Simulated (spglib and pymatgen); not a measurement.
**Sr(BiPd)₂: a form to analyse**

An unreduced description of a crystal follows.

```yaml
crystal:
  lattice:
    - [-0.02008, -5.67523, -10.52749]
    - [-6.25377, 2.66358, 0.80095]
    - [3.84467, 6.69821, 7.74379]
  atoms:
    - { symbol: Bi, position: [0.27477, 0.95861, 0.33360] }
    - { symbol: Bi, position: [0.27477, 0.45861, 0.58228] }
    - { symbol: Bi, position: [0.77477, 0.45861, 0.45794] }
    - { symbol: Bi, position: [0.77477, 0.95861, 0.45794] }
    - { symbol: Pd, position: [0.27477, 0.45861, 0.82884] }
    - { symbol: Pd, position: [0.77477, 0.45861, 0.95794] }
    - { symbol: Pd, position: [0.77477, 0.95861, 0.95794] }
    - { symbol: Pd, position: [0.27477, 0.95861, 0.08704] }
    - { symbol: Sr, position: [0.27477, 0.95861, 0.69239] }
    - { symbol: Sr, position: [0.27477, 0.45861, 0.22349] }
```

Problem. Find the space group, the conventional cell and the occupied Wyckoff positions.

Solution. Tetragonal, point group 4/mmm, Pearson symbol tP10; the primitive cell holds 10 atoms. Sites, in one of the equivalent choices of origin:

Space group P4/nmm, origin choice 1 (No. 129); a = b = 4.8397 Å, c = 10.9368 Å, α = β = γ = 90.00°

| atom | site | symmetry | x | y | z |
|---|---|---|---|---|---|
| Sr | 2c | 4mm | 0.0000 | 0.5000 | 0.2345 |
| Bi | 2b | -4m2 | 0.5000 | 0.5000 | 0.5000 |
| Bi | 2c | 4mm | 0.5000 | 0.0000 | 0.1243 |
| Pd | 2a | -4m2 | 0.0000 | 0.0000 | 0.0000 |
| Pd | 2c | 4mm | 0.5000 | 0.0000 | 0.3709 |

The structure is the DFT-relaxed one (GGA, GGA+U or r2SCAN) of Materials Project entry mp-1078567. Worked out with spglib and pymatgen to 0.01 Å.
